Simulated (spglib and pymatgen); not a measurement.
```
CELL_PARAMETERS angstrom
      2.31488    -8.67724     0.00000
      2.31488     8.67724     0.00000
      0.00000     0.00000    12.13927
ATOMIC_POSITIONS crystal
  Cs 0.25256 0.74744 0.25000
  Cs 0.74744 0.25256 0.75000
  Nd 0.00000 0.00000 0.50000
  Nd 0.00000 0.00000 0.00000
  Cd 0.53861 0.46139 0.25000
  Cd 0.46139 0.53861 0.75000
  Te 0.62311 0.37689 0.44852
  Te 0.37689 0.62311 0.55148
  Te 0.37689 0.62311 0.94852
  Te 0.62311 0.37689 0.05148
  Te 0.93566 0.06434 0.25000
  Te 0.06434 0.93566 0.75000
```

Give the reciprocal lattice vectors (with 2π) and the volume of the Brillouin zone.

rows in 1/Å:
```
 1.3571  -0.3620   0.0000
 1.3571   0.3620   0.0000
 0.0000   0.0000   0.5176
```

Zone volume 0.5086 Å⁻³.

Reduce the Γ-centred 8×8×3 Monkhorst–Pack mesh by symmetry and time reversal: how many points are left?

42 of 192.

The structure is the DFT-relaxed one (GGA, GGA+U or r2SCAN) of Materials Project entry mp-1103178. (spglib and pymatgen; tolerance 0.01 Å.)
